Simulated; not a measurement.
Band structure of MnMoAs2 (Pmn2_1, 8 atoms in the cell).

```yaml
crystal:
  lattice:
    - [3.38467, 0.00000, 0.00000]
    - [0.00000, 5.86317, 0.00000]
    - [0.00000, 0.00000, 6.39000]
  atoms:
    - { symbol: Mn, position: [0.50000, 0.24936, 0.69082], spin: 4.0 }
    - { symbol: Mn, position: [0.00000, 0.75064, 0.19082], spin: 4.0 }
    - { symbol: Mo, position: [0.50000, 0.74440, 0.80691] }
    - { symbol: Mo, position: [0.00000, 0.25560, 0.30691] }
    - { symbol: As, position: [0.50000, 0.04656, 0.07551] }
    - { symbol: As, position: [0.00000, 0.95344, 0.57551] }
    - { symbol: As, position: [0.50000, 0.55901, 0.42675] }
    - { symbol: As, position: [0.00000, 0.44099, 0.92675] }
```
(The spins are starting values, not results.)

Method of the run: LDA (PW92), PAW files made with PBE (plane waves).

Settings: kpoints.mp_grid.grid = 5 3 3; hamiltonian.xc = lda; hamiltonian.pseudopotentials = {kind: paw} (the program's default PAW files); magnetization.spin_polarized = true; scf.occupations.method = cold; scf.occupations.width = 0.136 eV; kpoints.band_path.npoints = 10.

The starting cell comes from a database of computed structures (which also holds hypothetical and non-ambient phases and stackings), without a prior relaxation at this level. Its lattice was rescaled by a random factor within 2.5 % of one. The magnetic order is the one reached from the typed start; others were not searched systematically.

Levels in eV from the Fermi level, bands 59 to 66 of the first spin channel:
```tsv
point	59	60	61	62	63	64	65	66
Γ	-0.76	-0.72	-0.62	-0.34	0.40	0.65	1.55	1.64
X	-1.04	-1.04	-0.69	-0.69	1.14	1.14	1.60	1.60
S	-0.78	-0.78	-0.05	-0.05	1.12	1.12	1.80	1.80
Y	-0.45	-0.18	-0.02	0.10	0.11	0.87	1.12	2.32
Z	-0.68	-0.68	-0.44	-0.44	1.05	1.05	1.67	1.67
U	-1.04	-1.04	-0.75	-0.75	1.41	1.41	1.59	1.59
R	-0.49	-0.49	-0.28	-0.28	1.33	1.33	1.58	1.58
T	-0.59	-0.59	0.02	0.02	0.50	0.50	2.04	2.04
```

Bands cross the Fermi level along this path, so the cell is metallic at this level.

The net moment of the cell came out as 5.61 μB.

Keys are those of the program.
